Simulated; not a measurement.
# Cs3SeBr (built on the sites of a database entry of K3BrO): following an unstable mode

Wanted: the energy along a soft mode of Cs3SeBr (built on the sites of a database entry of K3BrO) and the structure at the end.

Program: an electronic-structure code. Level of theory: DFT PBE, scalar-relativistic, plane waves, norm-conserving pseudopotentials. Results are calculated unless marked as measured.

The structure was built from a prototype and need not be the compound's stable phase.

## 1. Set-up

The structure is cubic, space group Pm-3m (No. 221). Conventional cell: a = 6.877 Å, b = 6.877 Å, c = 6.877 Å, α = 90.00°, β = 90.00°, γ = 90.00°. Cs has 2 Se at 3.44 Å nearest. Nearest to Br lie 12 Cs at 4.86 Å. Se has 6 Cs at 3.44 Å nearest. Farther neighbours and most contacts between anions are not listed.

## 2. Response at finite wavevector

The cell comes from relaxations at this level that are not shown. Stability and thermal properties need the whole zone. Linear response on a 2×2×2 q mesh gives force constants as far as a supercell of that size would, and the tensors from the zone-centre run are typed in so that the long-range dipole term is interpolated apart.

File input.yaml:

```yaml
crystal:
  lattice:
    - [6.8766895431, 0.0, 0.0]
    - [0.0, 6.8766895431, 0.0]
    - [0.0, 0.0, 6.8766895431]
  atoms:
    - { symbol: Cs, position: [0.0, 0.0, 0.5] }
    - { symbol: Cs, position: [0.0, 0.5, 0.0] }
    - { symbol: Cs, position: [0.5, 0.0, 0.0] }
    - { symbol: Br, position: [0.5, 0.5, 0.5] }
    - { symbol: Se, position: [0.0, 0.0, 0.0] }
kpoints:
  mp_grid: { grid: [4, 4, 4] }
hamiltonian:
  xc: pbe
  pseudopotentials: { kind: nc }
scf:
  occupations: { method: fixed }
output:
  eigenvalues: true
phonons:
  method: dfpt
  qmesh: [2, 2, 2]
  temperatures: { t_max: 1000, t_step: 50 }
  qpath:
    path:
      - [[0.0, 0.0, 0.0], [0.0, 0.5, 0.0], [0.5, 0.5, 0.0], [0.0, 0.0, 0.0], [0.5, 0.5, 0.5], [0.0, 0.5, 0.0]]
      - [[0.5, 0.5, 0.5], [0.5, 0.5, 0.0]]
    npoints: 10
  non_analytic_term:
    high_frequency_dielectric_tensor: [[2.7093, 0.0, 0.0], [0.0, 2.7093, 0.0], [0.0, 0.0, 2.7093]]
    born_effective_charges:
      - { species: Cs, tensor: [[0.9568, 0.0, 0.0], [0.0, 0.9568, 0.0], [0.0, 0.0, 1.7225]] }
      - { species: Cs, tensor: [[0.9568, 0.0, 0.0], [0.0, 1.7225, 0.0], [0.0, 0.0, 0.9568]] }
      - { species: Cs, tensor: [[1.7225, 0.0, 0.0], [0.0, 0.9568, 0.0], [0.0, 0.0, 0.9568]] }
      - { species: Br, tensor: [[-1.3272, 0.0, 0.0], [0.0, -1.3272, 0.0], [0.0, 0.0, -1.3272]] }
      - { species: Se, tensor: [[-2.3088, 0.0, 0.0], [0.0, -2.3088, 0.0], [0.0, 0.0, -2.3088]] }
    source: "zone-centre run at this cell"
```

Run with:

```
> dft run input.yaml --threads 8 --pin off --max-ram 14336MiB --backend cpu --events-out ev --progress --plain --runs-dir out
```

Numbers of over 12 decimals in the logs are rounded to 6 here.

What it wrote:

```text
Engine: dft, aarch64-unknown-linux-gnu
Pseudopotentials: kind: nc
Pseudopotential: Cs, nc, valence charge 9, recommended cutoff 680.284656 eV (normal), Cs.nc.paw
Pseudopotential: Br, nc, valence charge 7, recommended cutoff 625.861884 eV (normal), Br.nc.paw
Pseudopotential: Se, nc, valence charge 16, recommended cutoff 1170.089609 eV (normal), Se.nc.paw
Functional definition: PBE
  parameter kappa = 0.804
  parameter beta = 0.066725
  exchange = pbe_x(kappa = kappa, mu = beta*pi^2/3)
  correlation = pbe_c(beta = beta)
Crystal: 5 atoms, lattice volume = 325.191 Å³
Basis set: ecut = 1170.089609 eV, 29423 PW (Γ), exchange–correlation on 160×160×160 points (8 copies of the dense FFT grid, shifted against one another)
Bands: 30, of which v1, the nominal top of the filled ones, is band 25 counted from 1 (24 counted from 0)
Symmetry: 48 space group operations
k-points: 10 of 64
Non-local potential: Cs, projectors of the file, l = 0: 2, l = 1: 2, l = 2: 2, l = 3: 2
Non-local potential: Br, projectors of the file, l = 0: 2, l = 1: 2, l = 2: 2
Non-local potential: Se, projectors of the file, l = 0: 2, l = 1: 2, l = 2: 2
Initial density: superposition of atomic densities (chi_scale 0.1, normalization cell, long waves kept (reshape's long-wave potential 0.01 eV rms))
Initial wavefunctions: pseudopotential atomic-orbital guess
Functional: x = pbe(κ = 0.804, μ = 0.219515), c = pbe(β = 0.066725)
SCF iter   1: F=—  HF=-5747.598455 eV  |F-HF|=—  |Δ(HF+E_count)|=         —  Δρ=3.42e-2  dr2=7.05e0  ethr=3.10e-3  ⟨swp⟩=6.2  Hψ=1210  notcnv=0  defer=20
preconditioner: auto → Resta (q_TF=auto, 1.997 Å⁻¹)  ε∞=2.6  [insulator: Δε(μ)=0.880 eV  Ē_g=9.561 eV  n_scr=32 (ndim 8)  ℏωp=12.0 eV  f_vac=0.003  ε∞_Penn≈2.6]
SCF iter   2: F=—  HF=-5745.359187 eV  |F-HF|=—  |Δ(HF+E_count)|=    2.24e0  Δρ=1.08e-2  dr2=7.93e-1  ethr=3.10e-3  ⟨swp⟩=3.4  Hψ=733  notcnv=0  defer=16
SCF iter   3: F=—  HF=-5745.131427 eV  |F-HF|=—  |Δ(HF+E_count)|=   2.28e-1  Δρ=4.29e-3  dr2=2.11e-1  ethr=1.59e-3  ⟨swp⟩=3.3  Hψ=561  notcnv=0  defer=25
SCF iter   4: F=—  HF=-5745.111501 eV  |F-HF|=—  |Δ(HF+E_count)|=   1.99e-2  Δρ=1.83e-3  dr2=2.36e-2  ethr=4.21e-4  ⟨swp⟩=3.8  Hψ=573  notcnv=0  defer=24
SCF iter   5: F=—  HF=-5745.116478 eV  |F-HF|=—  |Δ(HF+E_count)|=   4.98e-3  Δρ=5.78e-4  dr2=1.80e-3  ethr=4.72e-5  ⟨swp⟩=3.3  Hψ=525  notcnv=0  defer=24
SCF iter   6: F=—  HF=-5745.119765 eV  |F-HF|=—  |Δ(HF+E_count)|=   3.29e-3  Δρ=1.02e-4  dr2=6.31e-5  ethr=3.61e-6  ⟨swp⟩=3.7  Hψ=507  notcnv=0  defer=24
SCF iter   7: F=—  HF=-5745.119971 eV  |F-HF|=—  |Δ(HF+E_count)|=   2.06e-4  Δρ=2.29e-5  dr2=4.41e-6  ethr=1.26e-7  ⟨swp⟩=2.3  Hψ=494  notcnv=0  defer=25
SCF iter   8: F=—  HF=-5745.119857 eV  |F-HF|=—  |Δ(HF+E_count)|=   1.14e-4  Δρ=4.76e-6  dr2=1.45e-7  ethr=8.81e-9  ⟨swp⟩=2.0  Hψ=481  notcnv=0  defer=24
SCF iter   9: F=—  HF=-5745.119857 eV  |F-HF|=—  |Δ(HF+E_count)|=   5.21e-7  Δρ=1.28e-6  dr2=1.04e-8  ethr=2.90e-10  ⟨swp⟩=2.2  Hψ=480  notcnv=0  defer=26
SCF iter  10: F=—  HF=-5745.119857 eV  |F-HF|=—  |Δ(HF+E_count)|=   1.40e-8  Δρ=2.34e-7  dr2=2.08e-10  ethr=2.08e-11  ⟨swp⟩=2.0  Hψ=481  notcnv=0  defer=26
SCF iter  11: F=—  HF=-5745.119857 eV  |F-HF|=—  |Δ(HF+E_count)|=  2.69e-10  Δρ=8.06e-8  dr2=4.28e-11  ethr=1.00e-12  ⟨swp⟩=2.9  Hψ=475  notcnv=0  defer=26
SCF iter  12: F=-5745.119857 eV  HF=-5745.119857 eV  |F-HF|=2.73e-12  |Δ(HF+E_count)|=  1.46e-11  Δρ=1.61e-8  dr2=8.76e-13  ethr=1.00e-12  ⟨swp⟩=21.2  Hψ=2700  notcnv=0
SCF 1 converged in 12 iterations: F = -5745.119857 eV  dr2 = 8.76e-13
NSCF: frozen V_eff on 10 k-points
NSCF: frozen V_eff on 27 k-points
DFPT response loops at q = (0, 0, 0) (fractional): preconditioner auto → none (the input reference at scf.mixing.eps_inf says where Resta's filter doesn't serve); β = 0.50; Broyden in place of MSR1
NSCF: frozen V_eff on 54 k-points
DFPT response loops at q = (0, 0, -0.5) (fractional): mixed as the last ones told, above
NSCF: frozen V_eff on 54 k-points
DFPT response loops at q = (0, -0.5, -0.5) (fractional): mixed as the last ones told, above
NSCF: frozen V_eff on 54 k-points
DFPT response loops at q = (-0.5, -0.5, -0.5) (fractional): mixed as the last ones told, above
SCF converged after 12 iterations
Free energy (F): -5745.119857 eV
Harris-Foulkes:  -5745.119857 eV  (|F-HF|=2.73e-12)
Internal energy: -5745.119857 eV  (E = F + TS)
E sigma→0 (E₀):  -5745.119857 eV
Fermi energy:    2.400270 eV
--- Per-component energies (eV) ---
  E_band       = -687.025205
  E_kinetic    = 2671.852177
  E_local      = -5718.752298  (includes V_loc(G=0)·N_el)
  E_nonlocal   = -902.728131
  E_hartree    = 2104.031765
  E_xc         = -1469.819742
  E_vxc        = -945.460499  (∫ρ·V_xc dr)
  E_ewald      = -2429.703628
  E_smearing   = -0.000000  (= −TS)
  E_closure    = -0.000000  (closes the sum)
  Σ components = -5745.119857   (vs F -5745.119857, Δ=0.00e0)
--- Band table (eV; the first three rows and the last of 10) ---
  k-point 0: bands = [... 21 lower, 0.4847, 2.4003, 2.4003, 2.4003, 3.5455, 5.0565, 5.0565, 5.4333, ... 1 higher]
  k-point 1: bands = [... 21 lower, 0.4763, 1.9147, 2.3532, 2.3532, 3.9383, 5.1437, 5.3512, 5.5376, ... 1 higher]
  k-point 2: bands = [... 21 lower, 0.4679, 1.5147, 2.3096, 2.3096, 4.6917, 4.8008, 5.6786, 5.8551, ... 1 higher]
  k-point 9: bands = [... 21 lower, 0.4559, 1.3456, 1.3456, 1.3456, 5.1891, 5.7050, 5.7050, 5.7050, ... 1 higher]
--- Phonons (Γ-DFPT): 4 representative perturbations + reference (Σ response iterations 9) ---
  ASR residual: 1.390e-4 → 0.000e0 eV/Å²; symmetrization residual: 5.746e-5 eV/Å²
  ASR residual per site (eV/Å²): 1.39e-4 1.39e-4 1.39e-4 5.23e-5 3.54e-5
  Γ frequencies (cm⁻¹): -37.50 -37.50 -37.50 -20.96 -20.96 -20.96 0.00 0.00 0.00 39.60 39.60 39.60 105.95 105.95 105.95
--- Phonons (arbitrary-q DFPT): 4 irreducible q on the 2×2×2 mesh ---
  q = [0.0000, 0.0000, 0.0000] (star 1, of the zone-centre solve; hermiticity 4.29e-5, symmetrization 2.16e-14): -37.50 -37.50 -37.50 -20.96 -20.96 -20.96 -0.00 0.00 0.00 39.60 39.60 39.60 105.95 105.95 105.95
  q = [0.0000, 0.0000, -0.5000] (star 3, 9 solved perturbations in 216 linear systems a pass and spin channel, the states on 27 of 64 k-point pairs; hermiticity 1.47e-5, symmetrization 4.07e-12, the responses' own estimated error 3.8e-4 eV/Å²): -33.42 -33.42 -18.73 -18.73 -17.52 16.31 16.31 24.12 27.32 33.31 33.31 87.74 106.48 106.48 109.57
  q = [0.0000, -0.5000, -0.5000] (star 3, 9 solved perturbations in 216 linear systems a pass and spin channel, the states on 27 of 64 k-point pairs; hermiticity 4.96e-5, symmetrization 6.68e-12, the responses' own estimated error 3.8e-4 eV/Å²): -35.76 -35.76 -28.68 -24.89 -15.24 -15.24 31.30 31.30 33.14 33.46 69.89 91.46 107.03 107.08 107.08
  q = [-0.5000, -0.5000, -0.5000] (star 1, 4 solved perturbations in 81 linear systems a pass and spin channel, the states on 27 of 64 k-point pairs; hermiticity 2.48e-6, symmetrization 3.20e-11, the responses' own estimated error 3.5e-4 eV/Å²): -37.10 -37.10 -37.10 -28.77 -28.77 -28.77 41.64 41.64 41.64 69.81 69.81 94.54 107.09 107.09 107.09
  sum rule: each row above includes the acoustic sum rule's correction from the zone centre's row sums; it moved no ω² by more than (0.53 cm⁻¹)²
  mesh force constants: q→R imaginary residual 4.54e-18; ASR residual 1.390e-4 → 0.000e0 eV/Å²; symmetrization residual 3.553e-15 eV/Å²
  interpolated dispersion: 63 rows × 15 modes
  density of states and harmonic sums: on the 10×10×10 q-mesh, interpolated from the force constants of a 2×2×2 supercell (with the dipole–dipole term of supplied tensors)
  largest difference from the sums on the solved wave vectors: F 1.50e-1 eV, S 1.91e-4 and C_V 4.10e-5 eV/K
  zero-point energy: 0.036871 eV/cell   skipped modes (ω ≤ 0): 313, of them read as no rigid motion or as one in doubt: 310 (5.521e0 modes/cell left out, lowest -37.50 cm⁻¹)   left out of the sums: 3.68e-1 of the cell's modes: C_V's classical limit lies that fraction below 3 k_B per atom; for a crystal, a wire or a layer, F and S can be off by more, and a phonons.interpolated_qmesh denser along its periods is the remedy for the sampling
```

Run time: 6.5 min. Hardware: 8 threads of Arm Neoverse V2, shared host; peak memory 5.3 GiB; 50 min of CPU time.

Reading the cycles: dr2 is the Hartree energy of the density residual (eV), the measure of convergence; HF is the Harris–Foulkes estimate of the energy, which meets the free energy F at convergence.

This step gave:

* gap on the k-mesh: 1.145 eV
* volume per atom: 65.04 Å³
* sum-rule residual before enforcement: 1.39e-4 eV/Å²
* lowest frequency on the path: -37.50 cm⁻¹
* point group: m-3m
* highest frequency on the path or at a solved wavevector: 128.2 cm⁻¹
* highest optical mode at the zone centre (no LO-TO term): 106.0 cm⁻¹
* lowest optical zone-centre mode: -37.5 cm⁻¹
* lowest mode on the q mesh (acoustic modes at Γ apart): -37.5 cm⁻¹

Frequencies (cm⁻¹) solved at each irreducible wavevector; negative means imaginary. Frequencies by wavevector, by row:

```csv
q in reciprocal lattice units,star,mode 1,mode 2,mode 3,mode 4,mode 13,mode 14,mode 15
0 0 0,1,-37.5,-37.5,-37.5,-21,106,106,106
0 0 -0.5,3,-33.4,-33.4,-18.7,-18.7,106.5,106.5,109.6
0 -0.5 -0.5,3,-35.8,-35.8,-28.7,-24.9,107,107.1,107.1
-0.5 -0.5 -0.5,1,-37.1,-37.1,-37.1,-28.8,107.1,107.1,107.1
```

Interpolated from a 2×2×2 q mesh, with the LO-TO term (at Γ the limit along the path; where Γ stands inside the path, tables give the limit on arrival). The phonon branches at the labelled points (cm⁻¹):

```csv
point,branch 1,branch 2,branch 3,branch 4,branch 12,branch 13,branch 14,branch 15
Γ,-38,-38,-21,-21,42,106,106,128
halfway,-36,-36,-20,-20,62,106,106,122
X,-33,-33,-19,-19,88,106,106,110
halfway,-35,-30,-29,-25,83,107,108,110
M,-36,-36,-29,-25,92,107,107,107
halfway,-36,-33,-24,-24,63,104,106,121
Γ,-38,-38,-21,-21,42,106,106,128
halfway,-35,-35,-25,-22,65,104,104,120
R,-37,-37,-37,-29,94,107,107,107
halfway,-35,-32,-32,-27,81,105,107,113
X,-33,-33,-19,-19,88,106,106,110
jump to R,-37,-37,-37,-29,94,107,107,107
halfway,-36,-36,-32,-29,88,107,107,109
M,-36,-36,-29,-25,92,107,107,107
```

Symmetry leaves 4 wavevectors to solve. The lowest mode among them, the acoustic zeros apart, lies at Γ and is imaginary, 37.5i cm⁻¹, so the energy falls along it.

## 3. The mode frozen in, largest atomic shift 0 Å

The mode followed lies at Γ with frequency 37.5i cm⁻¹ and is 3-fold degenerate, the softest among the wavevectors solved. At small amplitude the distorted cell has space group no. 38 by a symmetry search on the positions. The undistorted cell that holds it gives the zero of energy on the same k mesh.

input.yaml, the sections that differ from step 2:

```yaml
scf:
  occupations: { method: gaussian, width: 0.02 }
output:
  forces: true
  stress: true
  eigenvalues: true
# crystal, kpoints, hamiltonian: as in step 2
# phonons: removed
```

What it wrote:

```text
[...]
Crystal: 5 atoms, lattice volume = 325.191 Å³
Basis set: ecut = 1170.089609 eV, 29423 PW (Γ), exchange–correlation on 160×160×160 points (8 copies of the dense FFT grid, shifted against one another)
Bands: 30, of which v1, the nominal top of the filled ones, is band 25 counted from 1 (24 counted from 0)
Symmetry: 48 space group operations
[...]
k-points: 10 of 64
[...]
P = ⅓ Tr σ = 0.0004 GPa (0.004 kbar)
--- Band table (eV; the first three rows and the last of 10) ---
  k-point 0: bands = [... 21 lower, 0.4848, 2.4002, 2.4002, 2.4002, 3.5455, 5.0564, 5.0564, 5.4333]
  k-point 1: bands = [... 21 lower, 0.4764, 1.9147, 2.3531, 2.3531, 3.9383, 5.1437, 5.3512, 5.5376]
  k-point 2: bands = [... 21 lower, 0.4680, 1.5147, 2.3095, 2.3095, 4.6917, 4.8007, 5.6786, 5.8550]
  k-point 9: bands = [... 21 lower, 0.4560, 1.3455, 1.3455, 1.3455, 5.1891, 5.7050, 5.7050, 5.7050]
[key lines of the parts left out:]
SCF converged after 9 iterations
Free energy (F): -5745.119857 eV
Fermi energy:    2.973047 eV
```

Wall time 3.4 s (8 threads); peak memory 2.6 GiB.

Numbers from this step:

| Quantity | Value |
| --- | --- |
| pressure | 3.84e-4 GPa |
| energy from the undistorted cell | 0 meV/atom |

At this level the gap is 1.15 eV on the k-mesh of the self-consistent run, which can miss the band edges.

## 4. The mode frozen in, largest atomic shift 0.6 Å

The atoms are moved along the unstable eigenvector, the largest shift by 0.6 Å, with the cell fixed.

input.yaml, the sections that differ from step 3:

```yaml
crystal:
  lattice:
    - [6.8766895431, 0.0, 0.0]
    - [0.0, 6.8766895431, 0.0]
    - [0.0, 0.0, 6.8766895431]
  atoms:
    - { symbol: Cs, position: [0.0, 0.0235950896, 0.4958061215] }
    - { symbol: Cs, position: [0.0, 0.4958061215, 0.0235950896] }
    - { symbol: Cs, position: [0.5, 0.0235950896, 0.0235950896] }
    - { symbol: Br, position: [0.5, 0.4383040246, 0.4383040246] }
    - { symbol: Se, position: [0.0, -0.0099364015, -0.0099364015] }
# kpoints, hamiltonian, scf, output: as in step 3
```

What it wrote:

```text
[...]
Crystal: 5 atoms, lattice volume = 325.191 Å³
Basis set: ecut = 1170.089609 eV, 29423 PW (Γ), exchange–correlation on 160×160×160 points (8 copies of the dense FFT grid, shifted against one another)
Bands: 30, of which v1, the nominal top of the filled ones, is band 25 counted from 1 (24 counted from 0)
Symmetry: 4 space group operations
[...]
P = ⅓ Tr σ = 0.0018 GPa (0.018 kbar)
--- Band table (eV; the first three rows and the last of 21) ---
  k-point 0: bands = [... 21 lower, 0.3579, 2.3802, 2.3909, 2.4068, 3.5758, 5.0900, 5.2061, 5.4758]
  k-point 1: bands = [... 21 lower, 0.3551, 1.9264, 2.3492, 2.3623, 3.9635, 5.2111, 5.4040, 5.5709]
  k-point 2: bands = [... 21 lower, 0.3525, 1.5460, 2.3103, 2.3224, 4.6944, 4.8501, 5.7140, 5.8723]
  k-point 20: bands = [... 21 lower, 0.3502, 1.3938, 1.4157, 1.4180, 5.1707, 5.6964, 5.7453, 5.8052]
[key lines of the parts left out:]
SCF converged after 9 iterations
Free energy (F): -5745.220633 eV
Fermi energy:    2.991298 eV
```

Wall time 8.6 s (8 threads); peak memory 2.5 GiB; 67 s of CPU time.

Numbers from this step:

* pressure: 0.001799 GPa
* gap on the k-mesh: 1.169 eV
* energy from the undistorted cell: -20.16 meV/atom

The energy, extrapolated to zero smearing, is -20.16 meV/atom against the undistorted cell.

The run ends at a pressure of 0.00 GPa, with forces up to 0.19 eV/Å.

## 5. Energy along the mode, all amplitudes (two of the runs are shown above)

An imaginary frequency means negative curvature, so the energy should fall and then rise again as anharmonic terms take over.

Numbers from this step:

```
depth at the lowest point sampled  : 20.16 meV/atom
largest atomic shift at that point : 0.6 Å
```

The energy from the parent by largest atomic shift:

```csv
largest atomic shift (Å),energy from the parent (meV/atom)
0.000,0
0.040,-0.1
0.080,-0.401
0.140,-1.23
0.220,-3.00
0.320,-6.25
0.450,-12.0
0.600,-20.2
```

Displacement at unit largest shift by atom:

```csv
atom,x (Å),y (Å),z (Å),size
Cs1,0.000,0.270,-0.048,0.274
Cs2,0.000,-0.048,0.270,0.274
Cs3,0.000,0.270,0.270,0.382
Br4,0.000,-0.707,-0.707,1.000
Se5,0.000,-0.114,-0.114,0.161
```

The lowest of the steps tried is the last one, at 0.6 Å, 20.2 meV/atom below the parent; the bottom of the well need not coincide with a step.

(Part 1 of 2 ends here.)

[Logs are printed without paths, hosts, clocks, repeated set-up lines and the standing remarks that a program may print on its own settings, such as how far it seeks lower states.]

[Hosts, paths, dates, database ids (printed as entryN), source tags and the programs' standing remarks are cut or masked in the printed files.]
